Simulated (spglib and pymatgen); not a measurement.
**Zr2Ir in Fd-3m**

Space group Fd-3m, origin choice 1 (No. 227); a = b = c = 12.503 Å, α = β = γ = 90.00°

```json
[
 {"atom": "Zr", "site": "16c", "symmetry": ".-3m", "x": "0.1250", "y": "0.1250", "z": "0.1250"},
 {"atom": "Zr", "site": "48f", "symmetry": "2.mm", "x": "0.0000", "y": "0.0000", "z": "0.3129"},
 {"atom": "Ir", "site": "32e", "symmetry": ".3m", "x": "0.3489", "y": "0.3489", "z": "0.3489"}
]
```

**Question.** How many optical modes are there at Γ, of which symmetry, and which show in IR and Raman spectra?

**Answer.** Point group m-3m, 24 atoms in the primitive cell, 72 modes. Γ = 2A1g + 2Eg + 3T1g + 5T2g + 3A2u + 3Eu + 7T1u + 4T2u. Acoustic: T1u. IR active: 6T1u. Raman active: 2A1g + 2Eg + 5T2g. Silent: 3T1g + 3A2u + 3Eu + 4T2u. (Labels as in phonopy's character tables, standard setting.)

Structure: Materials Project mp-1191706, relaxed with DFT. Worked out with spglib and pymatgen to 0.01 Å.
